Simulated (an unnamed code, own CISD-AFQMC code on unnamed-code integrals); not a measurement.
CHCl, SMILES `[CH]Cl` (triplet; the order of the spin states depends on the level) (charge 0, multiplicity 3). This triplet lies 0.28 eV above the relaxed singlet at the level composite: frozen-core CCSD(T) with HF/cc-pVQZ and the correlation energy extrapolated as X^-3 from cc-pVTZ and cc-pVQZ, plus CCSDT(Q) minus CCSD(T) in cc-pVDZ // PBE0-D3(BJ)/def2-TZVP (unnamed code); other levels give the other order.

Cartesian coordinates (Å):
```xyz
3

C     -0.2377     0.3670     0.0000
Cl     1.3444    -0.0873     0.0000
H     -1.1068    -0.2797     0.0000
```
Charge 0, spin multiplicity 3.

Frozen-core correlation energies in cc-pVDZ at a geometry from PBE0-D3(BJ)/def2-TZVP, on an HF energy of -497.85037 Ha (<S^2> = 2.02). Wave-function levels are from the unnamed code, the walk from an own CISD-AFQMC code on the unnamed code integrals (time step 0.005/Ha, trial state from CCSD amplitudes, largest double 0.03).

```
level     correlation energy (mHa)
--------  ------------------------
MP2                         -223.1
CCSD                        -250.2
CCSD(T)                     -256.3
CCSDT(Q)                    -257.5
```

Task: What correlation energy does phaseless AFQMC give, and where does it lie among these levels?

Result: -257.2 ± 0.2 mHa (one standard error). AFQMC minus each level: MP2 -34.1 mHa, CCSD -7.0 mHa, CCSD(T) -0.9 mHa, CCSDT(Q) +0.3 mHa.
